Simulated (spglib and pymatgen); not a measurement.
Space group Pnma (No. 62); a = 5.459 Å, b = 7.555 Å, c = 5.273 Å, α = β = γ = 90.00°

```json
[
 {"atom": "Yb", "site": "4c", "symmetry": ".m.", "x": "0.0570", "y": "0.2500", "z": "0.9867"},
 {"atom": "V", "site": "4b", "symmetry": "-1", "x": "0.0000", "y": "0.0000", "z": "0.5000"},
 {"atom": "O", "site": "8d", "symmetry": "1", "x": "0.2009", "y": "0.5421", "z": "0.2080"},
 {"atom": "O", "site": "4c", "symmetry": ".m.", "x": "0.4802", "y": "0.2500", "z": "0.0874"}
]
```

The cell is strained by -3 % along [010]; perpendicular directions and fractional coordinates are kept.

Which space group has the crystal after this change?

Orthorhombic, point group mmm (order 8, from 8), Pearson symbol oP20. Geometry alone; nothing is said of energy. Sites in one of the equivalent settings:

Space group Pnma (No. 62); a = 5.459 Å, b = 7.328 Å, c = 5.273 Å, α = 90.00°, β = 90.00°, γ = 90.00°

| atom | site | symmetry | x | y | z |
|---|---|---|---|---|---|
| Yb | 4c | .m. | 0.0570 | 0.2500 | 0.9867 |
| V | 4b | -1 | 0.0000 | 0.0000 | 0.5000 |
| O | 8d | 1 | 0.2009 | 0.5421 | 0.2080 |
| O | 4c | .m. | 0.4802 | 0.2500 | 0.0874 |

The structure is the DFT-relaxed one (GGA, GGA+U or r2SCAN) of Materials Project entry mp-703673. Worked out with spglib and pymatgen to 0.01 Å.
